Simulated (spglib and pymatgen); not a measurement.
Space group Pbam (No. 55); a = 7.717 Å, b = 14.937 Å, c = 4.439 Å, α = 90.00°, β = 90.00°, γ = 90.00°

```json
[
 {"atom": "La", "site": "4h", "symmetry": "..m", "x": "0.2508", "y": "0.4647", "z": "0.5000"},
 {"atom": "La", "site": "4h", "symmetry": "..m", "x": "0.1121", "y": "0.2169", "z": "0.5000"},
 {"atom": "In", "site": "4g", "symmetry": "..m", "x": "0.4353", "y": "0.1238", "z": "0.0000"},
 {"atom": "Si", "site": "4g", "symmetry": "..m", "x": "0.0511", "y": "0.0760", "z": "0.0000"},
 {"atom": "Si", "site": "4g", "symmetry": "..m", "x": "0.3213", "y": "0.3166", "z": "0.0000"}
]
```

Which lines does a powder of this crystal give with Fe Kα radiation (λ = 1.93735 Å)?

Simulated powder pattern, Fe Kα, λ = 1.93735 Å (kinematic, ideal powder, no thermal factors, no anomalous dispersion; the 30 strongest lines at most, above 1 %, up to 2θ = 90°):

```json
[
 {"2θ (°)": "25.21", "I/Imax (%)": "13", "hkl": "(001)"},
 {"2θ (°)": "30.14", "I/Imax (%)": "20", "hkl": "(111)"},
 {"2θ (°)": "32.83", "I/Imax (%)": "23", "hkl": "(220)"},
 {"2θ (°)": "32.90", "I/Imax (%)": "11", "hkl": "(121)"},
 {"2θ (°)": "33.50", "I/Imax (%)": "29", "hkl": "(140)"},
 {"2θ (°)": "37.04", "I/Imax (%)": "27", "hkl": "(230)"},
 {"2θ (°)": "37.10", "I/Imax (%)": "40", "hkl": "(131)"},
 {"2θ (°)": "38.86", "I/Imax (%)": "45", "hkl": "(201)"},
 {"2θ (°)": "39.62", "I/Imax (%)": "88", "hkl": "(211)"},
 {"2θ (°)": "39.63", "I/Imax (%)": "100", "hkl": "(041)"},
 {"2θ (°)": "40.69", "I/Imax (%)": "25", "hkl": "(150)"},
 {"2θ (°)": "41.84", "I/Imax (%)": "52", "hkl": "(221)"},
 {"2θ (°)": "42.32", "I/Imax (%)": "22", "hkl": "(240)"},
 {"2θ (°)": "42.38", "I/Imax (%)": "75", "hkl": "(141)"},
 {"2θ (°)": "46.94", "I/Imax (%)": "38", "hkl": "(320)"},
 {"2θ (°)": "48.42", "I/Imax (%)": "13", "hkl": "(250)"},
 {"2θ (°)": "51.76", "I/Imax (%)": "50", "hkl": "(002)"},
 {"2θ (°)": "56.20", "I/Imax (%)": "16", "hkl": "(170)"},
 {"2θ (°)": "62.47", "I/Imax (%)": "18", "hkl": "(420)"},
 {"2θ (°)": "64.52", "I/Imax (%)": "14", "hkl": "(180)"},
 {"2θ (°)": "67.84", "I/Imax (%)": "12", "hkl": "(152)"},
 {"2θ (°)": "68.47", "I/Imax (%)": "24", "hkl": "(421)"},
 {"2θ (°)": "70.43", "I/Imax (%)": "18", "hkl": "(181)"},
 {"2θ (°)": "71.44", "I/Imax (%)": "46", "hkl": "(361)"},
 {"2θ (°)": "72.44", "I/Imax (%)": "22", "hkl": "(322)"},
 {"2θ (°)": "78.94", "I/Imax (%)": "12", "hkl": "(191)"},
 {"2θ (°)": "79.90", "I/Imax (%)": "12", "hkl": "(172)"},
 {"2θ (°)": "85.22", "I/Imax (%)": "13", "hkl": "(521)"},
 {"2θ (°)": "85.34", "I/Imax (%)": "16", "hkl": "(422)"},
 {"2θ (°)": "87.18", "I/Imax (%)": "14", "hkl": "(182)"}
]
```

Structure: Materials Project mp-1105259, relaxed with DFT. Worked out with spglib and pymatgen to 0.01 Å.
